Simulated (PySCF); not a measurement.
Gas-phase reaction: GaH + Cl + H → GaH2Cl

Computed with PySCF (xtb for GFN2) and rigid-rotor harmonic-oscillator thermochemistry at 1 bar. † marks an energy on the PBE0/def2-TZVP geometry and frequencies; other levels use their own. MP2 freezes the core. Open shells (unrestricted): Cl (multiplicity 2), H (multiplicity 2); the rest are closed-shell singlets. GFN2 has no spin-polarisation term. Spin-orbit splitting is ignored; it lowers the true energy and changes the entropy of Cl. Ga: all electrons, no relativistic terms. GaH, GaH2Cl: computed as isolated molecules; such fragments, hydroxides, amides, oligomers or adducts are transient or little studied in the gas. MP2 isn't extrapolated to the basis-set limit.

| level | ΔH°(298 K), kJ |
|---|---|
| GFN2-xTB | ? |
| M06-2X/def2-TZVP† | -626 |
| MP2/def2-SVP† | -610 |
| PBE/def2-SVP | ? |
| PBE/def2-TZVP† | -614 |

Task: Complete the blanks.

Result: 
- GFN2-xTB, ΔH°(298 K), kJ: -645
- PBE/def2-SVP, ΔH°(298 K), kJ: -617
